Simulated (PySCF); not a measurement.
Gas-phase reaction: 2 AlCH3 + AlH3 ⇌ C2H6 + 3 AlH

Computed with PySCF (xtb for GFN2) and rigid-rotor harmonic-oscillator thermochemistry at 1 bar. † marks an energy on the PBE0/def2-TZVP geometry and frequencies; other levels use their own. MP2 and CCSD(T) freeze the core. All species are closed-shell singlets. AlCH3, AlH3: computed as isolated molecules; such fragments, hydroxides, amides, oligomers or adducts are transient or little studied in the gas. MP2 isn't extrapolated to the basis-set limit. CCSD(T) isn't extrapolated to the basis-set limit.

MP2/def2-SVP† gives ΔH°(298 K) = 176 kJ.

**Question.** What do BLYP/def2-TZVP†, CCSD(T)/def2-SVP†, GFN2-xTB give?

**Answer.** BLYP/def2-TZVP†: 158 kJ; CCSD(T)/def2-SVP†: 150 kJ; GFN2-xTB: 203 kJ. For scale, ΔH°(298 K) is 176 kJ at this level, 173 kJ at ωB97M-V/def2-TZVP†, and runs from 127 to 203 kJ over the 20 levels computed.
